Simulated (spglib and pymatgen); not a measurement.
Total pair distribution g(r) of the ideal crystal, all pairs weighted alike, broadened by a Gaussian of σ = 0.08 Å:

```json
[
 {"r (Å)": "1.4", "g(r)": "0.00"},
 {"r (Å)": "1.5", "g(r)": "0.03"},
 {"r (Å)": "1.6", "g(r)": "0.46"},
 {"r (Å)": "1.7", "g(r)": "1.60"},
 {"r (Å)": "1.8", "g(r)": "1.18"},
 {"r (Å)": "1.9", "g(r)": "0.23"},
 {"r (Å)": "2.0", "g(r)": "0.61"},
 {"r (Å)": "2.1", "g(r)": "2.10"},
 {"r (Å)": "2.2", "g(r)": "1.91"},
 {"r (Å)": "2.3", "g(r)": "0.59"},
 {"r (Å)": "2.4", "g(r)": "0.51"},
 {"r (Å)": "2.5", "g(r)": "0.59"},
 {"r (Å)": "2.6", "g(r)": "1.11"},
 {"r (Å)": "2.7", "g(r)": "2.46"},
 {"r (Å)": "2.8", "g(r)": "1.97"},
 {"r (Å)": "2.9", "g(r)": "1.26"},
 {"r (Å)": "3.0", "g(r)": "0.73"},
 {"r (Å)": "3.1", "g(r)": "0.56"},
 {"r (Å)": "3.2", "g(r)": "0.52"},
 {"r (Å)": "3.3", "g(r)": "0.45"},
 {"r (Å)": "3.4", "g(r)": "1.29"},
 {"r (Å)": "3.5", "g(r)": "1.27"},
 {"r (Å)": "3.6", "g(r)": "0.57"},
 {"r (Å)": "3.7", "g(r)": "0.36"},
 {"r (Å)": "3.8", "g(r)": "0.75"},
 {"r (Å)": "3.9", "g(r)": "0.81"},
 {"r (Å)": "4.0", "g(r)": "0.81"},
 {"r (Å)": "4.1", "g(r)": "1.49"},
 {"r (Å)": "4.2", "g(r)": "1.41"},
 {"r (Å)": "4.3", "g(r)": "0.99"},
 {"r (Å)": "4.4", "g(r)": "1.10"},
 {"r (Å)": "4.5", "g(r)": "1.17"},
 {"r (Å)": "4.6", "g(r)": "1.42"},
 {"r (Å)": "4.7", "g(r)": "1.33"},
 {"r (Å)": "4.8", "g(r)": "0.60"},
 {"r (Å)": "4.9", "g(r)": "0.56"},
 {"r (Å)": "5.0", "g(r)": "0.82"},
 {"r (Å)": "5.1", "g(r)": "0.90"},
 {"r (Å)": "5.2", "g(r)": "0.98"},
 {"r (Å)": "5.3", "g(r)": "1.11"},
 {"r (Å)": "5.4", "g(r)": "1.08"},
 {"r (Å)": "5.5", "g(r)": "1.56"},
 {"r (Å)": "5.6", "g(r)": "1.43"},
 {"r (Å)": "5.7", "g(r)": "0.97"},
 {"r (Å)": "5.8", "g(r)": "1.10"},
 {"r (Å)": "5.9", "g(r)": "1.27"},
 {"r (Å)": "6.0", "g(r)": "1.00"}
]
```

Problem. To which candidate does the pair distribution belong?
A) Er(NiGe)2, I4/mmm (No. 139), a = b = 4.0142 Å, c = 9.6903 Å, α = β = γ = 90.00°
B) Er2InNi2, Cmmm (No. 65), a = 3.8102 Å, b = 14.0610 Å, c = 3.6506 Å, α = β = γ = 90.00°
C) Er2(NiB2)3, Cmmm (No. 65), a = 7.6484 Å, b = 8.5842 Å, c = 3.4340 Å, α = β = γ = 90.00°
D) Ni6Ge2B, P-62m (No. 189), a = b = 6.1405 Å, c = 2.9295 Å, α = β = 90.00°, γ = 120.00°

Solution. C, Er2(NiB2)3, Cmmm (No. 65), a = 7.6484 Å, b = 8.5842 Å, c = 3.4340 Å, α = β = γ = 90.00°

Other candidates: Er2InNi2, DFT-relaxed, Materials Project mp-1067986; Er(NiGe)2, DFT-relaxed, Materials Project mp-4865; Ni6Ge2B, DFT-relaxed, Materials Project mp-1078540.

Coordinates from mp-4071 of the Materials Project (computed, not measured). Worked out with spglib and pymatgen to 0.01 Å.
